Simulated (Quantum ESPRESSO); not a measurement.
Field gradients of Ca(CdP)₂ from a PBE PAW density (pw.x of a modified build of Quantum ESPRESSO, JTH datasets) with the all-electron reconstruction of Petrilli and co-workers. The input of pw.x:

```
&CONTROL
  calculation = 'scf'
  prefix = 'x'
  pseudo_dir = './pseudo'
  outdir = './out'
  tprnfor = .true.
/
&SYSTEM
  ibrav = 0
  nat = 5
  ntyp = 3
  ecutwfc = 40
  ecutrho = 160
  occupations = 'fixed'
  nbnd = 26
/
&ELECTRONS
  conv_thr = 1e-11
/
ATOMIC_SPECIES
Ca 40.078 Ca.GGA_PBE-JTH.UPF
Cd 112.414 Cd.GGA_PBE-JTH.UPF
P 30.974 P.GGA_PBE-JTH.UPF
CELL_PARAMETERS angstrom
    4.292310216109     0.000000000000     0.000000000000
   -2.146155108054     3.717249688074     0.000000000000
    0.000000000000     0.000000000000     7.055450000000
ATOMIC_POSITIONS crystal
Ca     0.000000000000     0.000000000000     0.000000000000
Cd     0.333333333333     0.666666666667     0.638110000000
Cd     0.666666666667     0.333333333333     0.361890000000
P      0.666666666667     0.333333333333     0.759470000000
P      0.333333333333     0.666666666667     0.240530000000
K_POINTS automatic
6 6 3 0 0 0
```
The geometry is a computed Materials Project entry, not a measured one. It is Ca(CdP)2 in P-3m1; whether this form has been observed was not checked. Stability against distortions was not tested. Forces on the atoms reach 0.10 eV/Å at this level.

Vzz is the sum of three terms, each taken along its main axis: the smooth valence density, the ions (nucleus and frozen core) with the augmentation charges of all other spheres, and the all-electron minus smooth density in the atom's own sphere. The split hangs on the datasets.  Cores are frozen. Ca, Cd had no test against all-electron runs.

```tsv
site	smooth valence density	ions and other spheres	own sphere	Vzz (a.u.)
Ca (atom 1)	-0.010	0.010	___	___
Cd (atoms 2, 3)	-0.011	0.004	___	___
```

### Question
Complete the blanks.

### Answer

- Ca (atom 1), own sphere: 0.047
- Ca (atom 1), Vzz (a.u.): 0.048
- Cd (atoms 2, 3), own sphere: 0.355
- Cd (atoms 2, 3), Vzz (a.u.): 0.349
